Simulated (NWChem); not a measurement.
# C3H7FSi; SMILES C/C=C/[SiH2]F

```xyz
12

C      0.2946     2.9365     0.0699
C     -0.2467     1.5427     0.2003
C      0.3088     0.4292    -0.3074
Si    -0.4805    -1.2340    -0.1056
F      0.4113    -2.1971     0.8468
H      1.2271     2.9581    -0.5030
H      0.4851     3.3734     1.0595
H     -0.4328     3.5935    -0.4258
H     -1.1788     1.4579     0.7639
H      1.2424     0.5313    -0.8655
H     -0.6192    -1.9363    -1.4094
H     -1.8131    -1.0495     0.5289
```
Atoms are numbered in this order, from 1.

Results from NWChem. Pople sets run with spherical d functions. Structure relaxed at the B3LYP/6-31G* (spherical d) level. Level: M05-2X/6-31G* with SMD (1 M gas to 1 M solution), gas-phase geometry. Reactions with the solvent are ignored.

| solvent | dielectric constant | solvation free energy (kcal/mol) | cavity-dispersion-structure term (kcal/mol) | dipole in solution (D) |
|---|---|---|---|---|
| water | 78.4 | 0.8 | 4.2 | 3.06 |
| 2-propanol | 19.3 | -3.2 | 0.0 | 3.04 |
| ethanol | 24.9 | -3.2 | 0.1 | 3.04 |
| cyclohexanone | 15.6 | -2.7 | 0.6 | 3.03 |
| 1,4-dioxane | 2.21 | -1.3 | 0.5 | 2.77 |
| n-hexane | 1.88 | -2.7 | -1.2 | 2.73 |
